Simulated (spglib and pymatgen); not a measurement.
**LiMg in Amm2**

Space group Amm2 (No. 38); a = 5.0365 Å, b = 3.1995 Å, c = 15.8966 Å, α = 90.00°, β = 90.00°, γ = 90.00°

```csv
atom,site,symmetry,x,y,z
Li,2a,mm2,0.0000,0.0000,0.0014
Li,2a,mm2,0.0000,0.0000,0.3348
Li,2b,mm2,0.5000,0.5000,0.3884
Mg,2a,mm2,0.0000,0.0000,0.6675
Mg,2b,mm2,0.5000,0.5000,0.0500
Mg,2b,mm2,0.5000,0.5000,0.7246
```

All Mg atoms are moved by 0.15 Å along [110], the rest is kept.

Question: What space group results, and how do the sites split?

Answer: Triclinic, point group 1 (order 1, from 4), Pearson symbol aP6. (No energy is implied.) Sites in one of the equivalent settings:

Space group P1 (No. 1); a = 3.1995 Å, b = 5.0365 Å, c = 8.1077 Å, α = 90.00°, β = 101.38°, γ = 90.00°

```json
[
 {"atom": "Li", "site": "1a", "symmetry": "1", "x": "0.0014", "y": "0.0000", "z": "0.0028"},
 {"atom": "Li", "site": "1a", "symmetry": "1", "x": "0.3348", "y": "0.0000", "z": "0.6695"},
 {"atom": "Li", "site": "1a", "symmetry": "1", "x": "0.8884", "y": "0.5000", "z": "0.7768"},
 {"atom": "Mg", "site": "1a", "symmetry": "1", "x": "0.6424", "y": "0.0251", "z": "0.3351"},
 {"atom": "Mg", "site": "1a", "symmetry": "1", "x": "0.5249", "y": "0.5251", "z": "0.1001"},
 {"atom": "Mg", "site": "1a", "symmetry": "1", "x": "0.1994", "y": "0.5251", "z": "0.4491"}
]
```

The structure is the DFT-relaxed one (GGA, GGA+U or r2SCAN) of Materials Project entry mp-1094575. Analysis: spglib and pymatgen, 0.01 Å.
